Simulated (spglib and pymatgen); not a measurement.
Cs2KTiF6: one structure

```
Cs2KTiF6
1.0
    0.00000     4.62583     4.62583
    4.62583     0.00000     4.62583
    4.62583     4.62583     0.00000
K Cs Ti F
1 2 1 6
Direct
  0.50000   0.50000   0.50000
  0.75000   0.75000   0.75000
  0.25000   0.25000   0.25000
  0.00000   0.00000   0.00000
  0.78352   0.21648   0.78352
  0.21648   0.78352   0.21648
  0.78352   0.21648   0.21648
  0.21648   0.78352   0.78352
  0.78352   0.78352   0.21648
  0.21648   0.21648   0.78352
```

Task: Compute the reciprocal basis b1, b2, b3 (a_i·b_j = 2π δ_ij).

Result: rows in 1/Å:
```
-0.6791   0.6791   0.6791
 0.6791  -0.6791   0.6791
 0.6791   0.6791  -0.6791
```

Zone volume 1.253 Å⁻³.

Task: How many irreducible k-points remain of a Γ-centred 6×6×6 mesh, with time reversal?

Result: 16 of 216.

Coordinates from mp-6178 of the Materials Project (computed, not measured). Worked out with spglib and pymatgen to 0.01 Å.
